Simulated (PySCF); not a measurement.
PySCF input for difluoro(methoxymethyl)borane (C2H5BF2O), SMILES FB(F)COC, PBE-D3(BJ)/def2-SVP. Geometry: PBE-D3(BJ)/def2-SVP. Other conformers were not sampled.

```python
import numpy as np
from pyscf import gto, scf, dft, df
from pyscf.hessian import thermo

mol = gto.M(
    atom='''
    C    -0.07727261   -2.61301779   -0.00000000
    O     0.42020966   -1.29813065   -0.00000000
    C    -0.59687527   -0.32779206   -0.00000000
    B    -0.01326133    1.13487229    0.00000000
    F    -0.84892529    2.17499210    0.00000000
    F     1.28579636    1.39975606    0.00000000
    H     0.78898140   -3.30302447    0.00000001
    H    -0.70329632   -2.82722337    0.90207590
    H    -0.70329632   -2.82722337   -0.90207589
    H    -1.28235585   -0.42985963    0.88569068
    H    -1.28235585   -0.42985963   -0.88569068
    ''',
    basis='def2-SVP',
    charge=0,
    spin=0,
    max_memory=1600,
    verbose=3,
)
mf = dft.RKS(mol, xc='pbe').density_fit(auxbasis='def2-universal-jkfit')
mf.disp = 'd3bj'
mf.grids.level = 3
mf.conv_tol = 1e-11
mf.max_cycle = 100
mf.kernel()

# [left out here: the lines that compute and print the analytic Hessian (its translational invariance restored by hand, since the grid's response is missing), thermochemistry and intensities]
```

Log of the run:

```
converged SCF energy = -378.387276527901

WARN: DFTD3 does not support analytical Hessian, using finite difference


WARN: Mole.unit (angstrom) is changed to Bohr

Mode                                 0                   1                   2
Irrep
Freq [cm^-1]                       67.9430            101.8668            140.1319
Reduced mass [au]                   2.3559              3.2577              6.0398
Force const [Dyne/A]                0.0064              0.0199              0.0699
Char temp [K]                      97.7548            146.5637            201.6185
Normal mode                   x     y     z       x     y     z       x     y     z
       0   C                -0.00  0.00 -0.03    0.00  0.00  0.13    0.12  0.02 -0.00
       1   O                 0.00 -0.00  0.14   -0.00  0.00 -0.09   -0.02  0.07  0.00
       2   C                 0.00 -0.00 -0.07   -0.00  0.00 -0.15   -0.09  0.00  0.00
       3   B                 0.00 -0.00 -0.01   -0.00 -0.00 -0.02   -0.05 -0.01  0.00
       4   F                -0.00 -0.00  0.08    0.00  0.00  0.08    0.04  0.07 -0.00
       5   F                 0.00  0.00 -0.08   -0.00 -0.00  0.02   -0.03 -0.14 -0.00
       6   H                -0.00 -0.00  0.18    0.00  0.00  0.19    0.19  0.12 -0.00
       7   H                -0.24 -0.03 -0.20    0.05  0.14  0.20    0.14 -0.04  0.00
       8   H                 0.24  0.03 -0.20   -0.05 -0.14  0.20    0.14 -0.04 -0.00
       9   H                -0.18  0.00 -0.22   -0.06 -0.02 -0.20   -0.08 -0.03  0.00
      10   H                 0.18 -0.00 -0.22    0.06  0.02 -0.20   -0.08 -0.03 -0.00
Mode                                 3                   4                   5
Irrep
Freq [cm^-1]                      244.0262            333.6254            386.3739
Reduced mass [au]                   1.1513              4.1999              7.0821
Force const [Dyne/A]                0.0404              0.2754              0.6229
[...]
       6   H                 0.00  0.00  0.04    0.05 -0.01  0.00   -0.06 -0.07 -0.00
       7   H                 0.01  0.05  0.02    0.03 -0.11  0.00   -0.03  0.07 -0.01
       8   H                -0.01 -0.05  0.02    0.03 -0.11 -0.00   -0.03  0.07  0.01
       9   H                -0.25 -0.29 -0.19    0.06  0.14 -0.01   -0.10 -0.29  0.00
      10   H                 0.25  0.29 -0.19    0.06  0.14  0.01   -0.10 -0.29 -0.00
Mode                                 9                  10                  11
Irrep
Freq [cm^-1]                      858.5873            988.1587           1135.8513
Reduced mass [au]                   2.3834              4.1792              1.2864
Force const [Dyne/A]                1.0352              2.4043              0.9779
Char temp [K]                    1235.3160           1421.7404           1634.2371
Normal mode                   x     y     z       x     y     z       x     y     z
       0   C                -0.00 -0.00  0.01    0.01  0.13 -0.00   -0.00  0.00 -0.13
       1   O                 0.00  0.00  0.03   -0.12 -0.05  0.00    0.00  0.00  0.05
       2   C                -0.00  0.00 -0.14    0.12 -0.10 -0.00   -0.00  0.00 -0.00
       3   B                -0.00 -0.00  0.18   -0.01 -0.02  0.00   -0.00  0.00  0.01
       4   F                 0.00 -0.00 -0.02   -0.01  0.03 -0.00    0.00 -0.00 -0.00
       5   F                 0.00  0.00 -0.03    0.01  0.00 -0.00   -0.00  0.00 -0.00
       6   H                 0.00 -0.00 -0.03    0.15  0.31 -0.00   -0.00  0.00  0.27
       7   H                -0.02 -0.05 -0.02    0.06  0.01  0.01    0.26  0.48  0.17
       8   H                 0.02  0.05 -0.02    0.06  0.01 -0.01   -0.26 -0.48  0.17
       9   H                 0.31  0.24  0.15    0.09 -0.14 -0.01   -0.03  0.12  0.00
      10   H                -0.31 -0.24  0.15    0.09 -0.14  0.01    0.03 -0.12  0.00
Mode                                12                  13                  14
Irrep
Freq [cm^-1]                     1150.4917           1181.5206           1196.7434
Reduced mass [au]                   1.7859              4.3600              1.1246
Force const [Dyne/A]                1.3928              3.5861              0.9490
Char temp [K]                    1655.3013           1699.9450           1721.8473
Normal mode                   x     y     z       x     y     z       x     y     z
       0   C                 0.13  0.06 -0.00   -0.01  0.10  0.00    0.00 -0.00 -0.02
       1   O                -0.04 -0.10  0.00    0.05 -0.13  0.00   -0.00  0.00  0.06
       2   C                -0.03  0.01 -0.00   -0.08  0.10 -0.00    0.00  0.00 -0.06
       3   B                 0.02 -0.01  0.00    0.02  0.10 -0.00    0.00  0.00 -0.03
       4   F                -0.01  0.01 -0.00    0.02 -0.04  0.00    0.00 -0.00  0.00
       5   F                -0.01 -0.00  0.00   -0.03 -0.01 -0.00   -0.00 -0.00  0.00
       6   H                -0.21 -0.38 -0.00    0.07  0.20 -0.00   -0.00 -0.00  0.02
       7   H                -0.08  0.34 -0.07    0.07 -0.13  0.02    0.04  0.05  0.03
       8   H                -0.08  0.34  0.07    0.07 -0.13 -0.02   -0.04 -0.05  0.03
       9   H                -0.04  0.21  0.01   -0.03 -0.19 -0.02    0.31 -0.58  0.09
      10   H                -0.04  0.21 -0.01   -0.03 -0.19  0.02   -0.31  0.58  0.09
Mode                                15                  16                  17
Irrep
Freq [cm^-1]                     1219.5561           1376.1635           1398.3578
Reduced mass [au]                   2.0158              1.4573              1.6836
Force const [Dyne/A]                1.7664              1.6261              1.9397
Char temp [K]                    1754.6696           1979.9929           2011.9256
Normal mode                   x     y     z       x     y     z       x     y     z
       0   C                -0.05  0.06 -0.00   -0.00  0.01  0.00   -0.03 -0.05 -0.00
       1   O                 0.07 -0.06  0.00   -0.01  0.02  0.00    0.02 -0.01  0.00
       2   C                -0.06 -0.03 -0.00   -0.07 -0.09 -0.00    0.00 -0.09  0.00
       3   B                -0.01 -0.13 -0.00    0.06  0.10 -0.00   -0.04  0.14  0.00
       4   F                -0.03  0.05  0.00    0.01 -0.02 -0.00    0.03 -0.04 -0.00
       5   F                 0.03  0.01  0.00   -0.03 -0.01  0.00    0.00 -0.01  0.00
       6   H                 0.10  0.25  0.00   -0.02 -0.01 -0.00    0.25  0.31  0.00
       7   H                 0.10 -0.11  0.06   -0.04 -0.05 -0.04    0.04  0.30  0.12
       8   H                 0.10 -0.11 -0.06   -0.04 -0.05  0.04    0.04  0.30 -0.12
       9   H                 0.00  0.40  0.08    0.41  0.11  0.37   -0.19  0.22 -0.09
      10   H                 0.00  0.40 -0.08    0.41  0.11 -0.37   -0.19  0.22  0.09
Mode                                18                  19                  20
Irrep
Freq [cm^-1]                     1403.6419           1408.3052           1415.5840
Reduced mass [au]                   1.0400              4.7205              1.2126
Force const [Dyne/A]                1.2072              5.5161              1.4317
Char temp [K]                    2019.5282           2026.2377           2036.7102
Normal mode                   x     y     z       x     y     z       x     y     z
       0   C                -0.00 -0.00  0.05   -0.01 -0.04 -0.00    0.04 -0.05 -0.00
       1   O                 0.00 -0.00  0.01    0.01  0.00 -0.00    0.01 -0.02 -0.00
       2   C                -0.00  0.00 -0.00   -0.01 -0.00  0.00   -0.02  0.06 -0.00
       3   B                 0.00 -0.00 -0.00    0.24 -0.05  0.00   -0.07 -0.05 -0.00
       4   F                -0.00  0.00  0.00   -0.04  0.04 -0.00    0.00  0.00 -0.00
       5   F                -0.00 -0.00  0.00   -0.08 -0.01 -0.00    0.03  0.01 -0.00
       6   H                 0.00  0.00 -0.70    0.16  0.19  0.00    0.34  0.36  0.00
       7   H                -0.25  0.42 -0.05   -0.05  0.15  0.02   -0.42  0.13 -0.25
       8   H                 0.25 -0.42 -0.05   -0.05  0.15 -0.02   -0.42  0.13  0.25
       9   H                -0.00  0.00  0.00   -0.08 -0.07 -0.06    0.12 -0.07  0.08
      10   H                 0.00 -0.00  0.00   -0.08 -0.07  0.06    0.12 -0.07 -0.08
Mode                                21                  22                  23
Irrep
Freq [cm^-1]                     1448.3350           2845.4923           2865.3296
Reduced mass [au]                   1.2653              1.0572              1.0969
Force const [Dyne/A]                1.5639              5.0435              5.3058
Char temp [K]                    2083.8316           4094.0299           4122.5713
Normal mode                   x     y     z       x     y     z       x     y     z
       0   C                -0.03 -0.06 -0.00    0.01  0.00 -0.00   -0.00 -0.00  0.01
       1   O                -0.02 -0.02  0.00   -0.00  0.00 -0.00    0.00 -0.00  0.00
       2   C                -0.02  0.08 -0.00   -0.06 -0.02  0.00    0.00  0.00  0.09
       3   B                -0.04 -0.06 -0.00   -0.00  0.00  0.00    0.00 -0.00  0.00
       4   F                -0.00  0.01 -0.00    0.00 -0.00  0.00   -0.00  0.00 -0.00
       5   F                 0.02  0.01  0.00    0.00  0.00 -0.00   -0.00 -0.00  0.00
       6   H                 0.06  0.04 -0.00    0.04 -0.03 -0.00   -0.00  0.00  0.00
       7   H                 0.28  0.33  0.29   -0.06 -0.01  0.10    0.03  0.02 -0.04
       8   H                 0.28  0.33 -0.29   -0.06 -0.01 -0.10   -0.03 -0.02 -0.04
       9   H                 0.23 -0.16  0.16    0.39  0.07 -0.55    0.41  0.08 -0.52
      10   H                 0.23 -0.16 -0.16    0.39  0.07  0.55   -0.41 -0.08 -0.52
Mode                                24                  25                  26
Irrep
Freq [cm^-1]                     2883.2037           2936.8571           3064.2911
Reduced mass [au]                   1.0393              1.1046              1.0976
Force const [Dyne/A]                5.0902              5.6136              6.0721
Char temp [K]                    4148.2882           4225.4835           4408.8326
Normal mode                   x     y     z       x     y     z       x     y     z
       0   C                -0.04 -0.03  0.00   -0.00 -0.00 -0.09    0.07 -0.04  0.00
       1   O                -0.00 -0.00 -0.00   -0.00 -0.00 -0.00    0.00 -0.00  0.00
       2   C                -0.01 -0.00 -0.00   -0.00  0.00  0.01   -0.00  0.00  0.00
       3   B                 0.00  0.00 -0.00    0.00  0.00  0.00    0.00  0.00  0.00
       4   F                 0.00 -0.00  0.00    0.00  0.00 -0.00    0.00 -0.00  0.00
       5   F                 0.00 -0.00 -0.00    0.00  0.00 -0.00   -0.00 -0.00  0.00
       6   H                -0.19  0.15  0.00   -0.00  0.00 -0.02   -0.73  0.57 -0.00
       7   H                 0.36  0.12 -0.54   -0.38 -0.11  0.54   -0.08 -0.03  0.13
       8   H                 0.36  0.12  0.54    0.38  0.11  0.54   -0.08 -0.03 -0.13
       9   H                 0.07  0.00 -0.10    0.03  0.01 -0.04    0.00  0.00 -0.00
      10   H                 0.07  0.00  0.10   -0.03 -0.01 -0.04    0.00  0.00  0.00
temperature 298.1500 [K]
pressure 101325.00 [Pa]
Rotational constants [GHz] 8.38633 1.80568 1.51447
Symmetry number 1
Zero-point energy (ZPE) 0.07707 [Eh]   202338.948 [J/mol]
                           tot       elec      trans        rot        vib
Entropy [J/mol/K]       348.043      0.000    165.391    113.139     69.513
Cv [J/mol/K]             94.294      0.000     12.472     12.472     69.350
Cp [J/mol/K]            102.608      0.000     20.786     12.472     69.350
Internal energy [J/mol]                      3718.434   3718.434 213262.993
Internal energy [Eh]   -378.30322  -378.38728
Enthalpy [J/mol]                             6197.391   3718.434 213262.993
Enthalpy [Eh]          -378.30227
Gibbs free energy [J/mol]                  -43113.886 -30014.021 192537.619
Gibbs free energy [Eh] -378.34180
mode   freq/cm-1   IR/(km/mol)
   1       67.94         4.863
   2      101.87         0.073
   3      140.13         0.032
   4      244.03         3.334
   5      333.63         2.475
   6      386.37         4.398
   7      463.33        14.394
   8      536.41        14.717
   9      778.26         0.934
  10      858.59        18.505
  11      988.16        23.906
  12     1135.85         1.273
  13     1150.49        31.925
  14     1181.52       264.936
  15     1196.74         8.797
  16     1219.56        28.674
  17     1376.16       139.417
  18     1398.36        27.169
  19     1403.64         7.470
  20     1408.31       243.984
  21     1415.58        26.817
  22     1448.34        18.006
  23     2845.49        58.068
  24     2865.33        50.318
  25     2883.20        59.633
  26     2936.86        61.429
  27     3064.29        20.255
max |gradient| / (hartree/bohr): 0.00039092927428493855
APT charges: [ 0.5249 -0.6997  0.2204  1.2782 -0.5558 -0.5298 -0.0106 -0.0711 -0.0711
 -0.0427 -0.0427]
```

Self-consistency was reached.
